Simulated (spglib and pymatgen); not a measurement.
```cif
data_Be104Hf8
_chemical_formula_sum 'Hf8 Be104'
_space_group_name_H-M_alt 'Fm-3c'
_space_group_IT_number 226
_space_group_name_Hall '-F 4a 2 3'
_cell_length_a 9.96109
_cell_length_b 9.96109
_cell_length_c 9.96109
_cell_angle_alpha 90.000
_cell_angle_beta 90.000
_cell_angle_gamma 90.000
loop_
_atom_site_label
_atom_site_type_symbol
_atom_site_symmetry_multiplicity
_atom_site_Wyckoff_symbol
_atom_site_fract_x
_atom_site_fract_y
_atom_site_fract_z
_atom_site_occupancy
Hf1 Hf 8 a 0.25000 0.25000 0.25000 1
Be1 Be 96 i 0.00000 0.11623 0.17773 1
Be2 Be 8 b 0.00000 0.00000 0.00000 1
```

Q: How many optical modes are there at Γ, of which symmetry, and which show in IR and Raman spectra?

A: Point group m-3m, 28 atoms in the primitive cell, 84 modes. Γ = 2A1g + 2A2g + 4Eg + 5T1g + 4T2g + A1u + A2u + 2Eu + 7T1u + 6T2u. Acoustic: T1u. IR active: 6T1u. Raman active: 2A1g + 4Eg + 4T2g. Silent: 2A2g + 5T1g + A1u + A2u + 2Eu + 6T2u. (Labels as in phonopy's character tables, standard setting.)

Coordinates from mp-1878 of the Materials Project (computed, not measured). Analysis: spglib and pymatgen, 0.01 Å.
